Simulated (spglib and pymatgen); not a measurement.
PmBr₂: one structure

This cell was written in a non-standard basis with a shifted origin.

```
PmBr2
1.0
    0.00000     0.00000     3.69918
    7.44524     0.00000     3.69918
   -7.44524     7.44524     3.69918
Br Pm
4 2
Cartesian
  2.65356   4.41964   6.31642
 -0.62175   1.14433   2.61724
  3.10087   0.69702   4.46683
 -1.06906   4.86695   4.46683
  1.01590   2.78199   4.46683
 -2.70672   6.50461   6.31642
```

### Question
Reduce this cell to its standard setting and name the space group.

### Answer
Tetragonal, point group 4/mmm, Pearson symbol tP6, rutile structure; the primitive cell holds 6 atoms. Sites, in one of the equivalent choices of origin:

Space group P4₂/mnm (No. 136); a = 7.445 Å, b = 7.445 Å, c = 3.699 Å, α = 90.00°, β = 90.00°, γ = 90.00°

| atom | site | symmetry | x | y | z |
|---|---|---|---|---|---|
| Pm | 2a | m.mm | 0.0000 | 0.0000 | 0.0000 |
| Br | 4f | m.2m | 0.2800 | 0.2800 | 0.0000 |

The structure is the DFT-relaxed one (GGA, GGA+U or r2SCAN) of Materials Project entry mp-1186558. Worked out with spglib and pymatgen to 0.01 Å.
